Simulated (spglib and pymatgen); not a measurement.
```yaml
crystal:
  lattice:
    - [3.40252, 0.00000, 0.00000]
    - [-1.70126, 2.94667, 0.00000]
    - [0.00000, 0.00000, 13.57550]
  atoms:
    - { symbol: Ta, position: [0.66667, 0.33333, 0.50000] }
    - { symbol: W, position: [0.66667, 0.33333, 0.00000] }
    - { symbol: Se, position: [0.33333, 0.66667, 0.62596] }
    - { symbol: Se, position: [0.33333, 0.66667, 0.37404] }
    - { symbol: Se, position: [0.00000, 0.00000, 0.87812] }
    - { symbol: Se, position: [0.00000, 0.00000, 0.12188] }
```

Problem. Give the reciprocal lattice vectors (with 2π) and the volume of the Brillouin zone.

Solution. rows in 1/Å:
```
1.8466  1.0662  0.0000
0.0000  2.1323  0.0000
0.0000  0.0000  0.4628
```

Zone volume 1.822 Å⁻³.

Problem. Reduce the Γ-centred 15×15×4 Monkhorst–Pack mesh by symmetry and time reversal: how many points are left?

Solution. 81 of 900.

The structure is the DFT-relaxed one (GGA, GGA+U or r2SCAN) of Materials Project entry mp-1217821. Analysis: spglib and pymatgen, 0.01 Å.
